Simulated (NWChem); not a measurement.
System: CH6F2Si2; SMILES C(F)([SiH2][SiH3])F

```xyz
11

F     -0.3315     1.3913    -1.4186
C      0.2565     1.4273    -0.1721
F     -0.7427     1.6402     0.7538
Si     1.0736    -0.2830     0.1786
Si    -0.6014    -1.9234     0.0490
H      0.9164     2.3037    -0.1475
H      1.6982    -0.2241     1.5291
H      2.1457    -0.4945    -0.8331
H     -1.2129    -1.9281    -1.3059
H     -0.0150    -3.2663     0.3142
H     -1.6610    -1.6571     1.0570
```
Atoms are numbered in this order, from 1.

Program: NWChem. STO-3G and 3-21G are far too small for this property and stand as cheap habits. Geometry: optimised at B3LYP/6-31G* (spherical d). GIAO values for the isolated, static molecule; σ is the absolute isotropic shielding, δ = σ(reference) − σ with the isolated reference molecule computed at the same levels (13C: tetramethylsilane, 19F: trichlorofluoromethane, 1H: tetramethylsilane, 29Si: tetramethylsilane).

For level Hartree-Fock/STO-3G:

| Item | Value |
|---|---|
| δ F1 (ppm) | -84.4 |
| δ C2 (ppm) | 83.1 |
| δ Si4 (ppm) | -60.2 |
| δ Si5 (ppm) | -80.6 |
| δ H6 (ppm) | 2.51 |
| δ H7 (ppm) | 1.57 |
| δ H9 (rotor mean) (ppm) | 1.43 |

Q: Estimate the same quantities for level BHandHLYP/pcSseg-1.

A: 
| Item | Value |
|---|---|
| δ F1 (ppm) | -137.3 |
| δ C2 (ppm) | 123.5 |
| δ Si4 (ppm) | -63.7 |
| δ Si5 (ppm) | -107.1 |
| δ H6 (ppm) | 6.28 |
| δ H7 (ppm) | 3.84 |
| δ H9 (rotor mean) (ppm) | 3.57 |
